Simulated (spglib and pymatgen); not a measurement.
Total pair distribution g(r) of the ideal crystal, all pairs weighted alike, broadened by a Gaussian of σ = 0.08 Å:

| r (Å) | g(r) |
|---|---|
| 2.7 | 0.00 |
| 2.8 | 0.04 |
| 2.9 | 0.64 |
| 3.0 | 2.58 |
| 3.1 | 2.97 |
| 3.2 | 1.07 |
| 3.3 | 0.13 |
| 3.4 | 0.36 |
| 3.5 | 2.13 |
| 3.6 | 3.49 |
| 3.7 | 3.13 |
| 3.8 | 1.88 |
| 3.9 | 2.20 |
| 4.0 | 1.60 |
| 4.1 | 0.27 |
| 4.2 | 0.15 |
| 4.3 | 1.08 |
| 4.4 | 1.76 |
| 4.5 | 0.61 |
| 4.6 | 0.04 |
| 4.7 | 0.00 |
| 4.8 | 0.00 |
| 4.9 | 0.01 |
| 5.0 | 0.25 |
| 5.1 | 1.30 |
| 5.2 | 2.21 |
| 5.3 | 1.58 |
| 5.4 | 0.79 |
| 5.5 | 0.89 |
| 5.6 | 0.45 |
| 5.7 | 0.19 |
| 5.8 | 0.28 |
| 5.9 | 0.28 |
| 6.0 | 0.57 |

Question: Which structure gives this pair distribution?
(A) BaIn, Cmcm (No. 63), a = 8.3002 Å, b = 12.7605 Å, c = 5.5928 Å, α = β = γ = 90.00°
(B) Ba2In, Pnma (No. 62), a = 8.1585 Å, b = 5.9577 Å, c = 11.0658 Å, α = β = γ = 90.00°
(C) BaIn2, Imma (No. 74), a = 5.2940 Å, b = 8.6324 Å, c = 8.6327 Å, α = β = γ = 90.00°
(D) BaSi2, P-3m1 (No. 164), a = b = 4.0620 Å, c = 5.4091 Å, α = β = 90.00°, γ = 120.00°

Answer: C, BaIn2, Imma (No. 74), a = 5.2940 Å, b = 8.6324 Å, c = 8.6327 Å, α = β = γ = 90.00°

Other candidates: BaIn, DFT-relaxed, Materials Project mp-31509; BaSi2, DFT-relaxed, Materials Project mp-7655; Ba2In, DFT-relaxed, Materials Project mp-1102396.

Coordinates from mp-22141 of the Materials Project (computed, not measured). Analysis: spglib and pymatgen, 0.01 Å.
